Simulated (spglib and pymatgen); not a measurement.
# TmSiPd2: one structure

This cell was written in a non-standard basis with a shifted origin.

```xyz
16
Lattice="-6.8162 6.5797 -3.2178 -6.3351 -1.7047 -6.2260 2.5027 -2.1793 6.4020" Properties=species:S:1:pos:R:3 pbc="T T T"
Pd    -6.8086    -0.4876    -5.6714
Pd    -2.3005    -0.8690    -0.5942
Pd    -4.9509     4.0927    -1.9302
Pd    -6.0674     1.3879    -1.2616
Pd    -4.9017     1.7846     1.3260
Pd    -8.5209     1.2592    -4.4074
Pd     0.1530    -0.7402     2.5516
Pd    -4.3551    -0.3589    -2.5256
Si    -6.3275     3.4988     0.0245
Si    -4.6416    -0.3263     0.0400
Si    -6.7426     5.4360    -3.2149
Si    -6.7292    -0.0841    -3.1226
Tm   -10.3698     3.4142    -5.3345
Tm    -3.1020     1.9377    -1.0031
Tm    -2.6805     0.0070     2.2360
Tm    -8.2886     3.1656    -2.1716
```

Problem. Determine the space group and list the independent atoms.

Solution. Orthorhombic, point group mmm, Pearson symbol oP16; the primitive cell holds 16 atoms. Sites, in one of the equivalent choices of origin:

Space group Pnma (No. 62); a = 7.211 Å, b = 6.936 Å, c = 5.459 Å, α = 90.00°, β = 90.00°, γ = 90.00°

```csv
atom,site,symmetry,x,y,z
Tm,4c,.m.,0.0275,0.2500,0.6417
Si,4c,.m.,0.3783,0.2500,0.3591
Pd,8d,1,0.1790,0.0515,0.0932
```

Coordinates from mp-1188299 of the Materials Project (computed, not measured). Analysis: spglib and pymatgen, 0.01 Å.
